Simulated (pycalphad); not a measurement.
Source of the numbers: pycalphad with the COST 507 light-alloy database (1999); pressure 1 atm. These are 1990s assessments: newer ones move some temperatures and phases. Phase fractions are per mole of atoms.

Give the equilibrium state of Al-55.07Ta (wt.%) at 1327 °C.


```
T = 1600.00 K, P = 101325 Pa, N = 1 mol of atoms
G = -104561 J/mol, H = 24070 J/mol, S = 80.39 J/(mol K)  (SER reference)
chemical potentials (J/mol): Al -92016, Ta -173214
phase             fraction      x(Al)      x(Ta)
AL3M_D022           0.5717     0.7500     0.2500
LIQUID              0.4283     0.9730     0.0270
```

Give the equilibrium state of Al-55.07Ta (wt.%) at 577 °C.

AL3M_D022, fraction 0.617, with 69.1 Ta wt.%; fcc, fraction 0.383, with 0.33 Ta wt.%.

Database names, with the compositions (at.%) that they take in these runs: AL3M_D022: Al 75 Ta 25.
